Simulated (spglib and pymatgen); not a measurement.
```cif
data_Er24Zn92
_chemical_formula_sum 'Er24 Zn92'
_space_group_name_H-M_alt 'Fm-3m'
_space_group_IT_number 225
_space_group_name_Hall '-F 4 2 3'
_cell_length_a 12.47830
_cell_length_b 12.47830
_cell_length_c 12.47830
_cell_angle_alpha 90.000
_cell_angle_beta 90.000
_cell_angle_gamma 90.000
loop_
_atom_site_label
_atom_site_type_symbol
_atom_site_symmetry_multiplicity
_atom_site_Wyckoff_symbol
_atom_site_fract_x
_atom_site_fract_y
_atom_site_fract_z
_atom_site_occupancy
Er1 Er 24 e 0.00000 0.00000 0.20640 1
Zn1 Zn 32 f 0.17157 0.17157 0.17157 1
Zn2 Zn 4 b 0.50000 0.50000 0.50000 1
Zn3 Zn 24 d 0.00000 0.25000 0.25000 1
Zn4 Zn 32 f 0.37712 0.37712 0.37712 1
```

### Question
How many optical modes are there at Γ, of which symmetry, and which show in IR and Raman spectra?

### Answer
Point group m-3m, 29 atoms in the primitive cell, 87 modes. Γ = 3A1g + 3Eg + 3T1g + 5T2g + 3A2u + 3Eu + 10T1u + 5T2u. Acoustic: T1u. IR active: 9T1u. Raman active: 3A1g + 3Eg + 5T2g. Silent: 3T1g + 3A2u + 3Eu + 5T2u. (Labels as in phonopy's character tables, standard setting.)

Coordinates from mp-30615 of the Materials Project (computed, not measured). By spglib and pymatgen, symprec 0.01 Å.
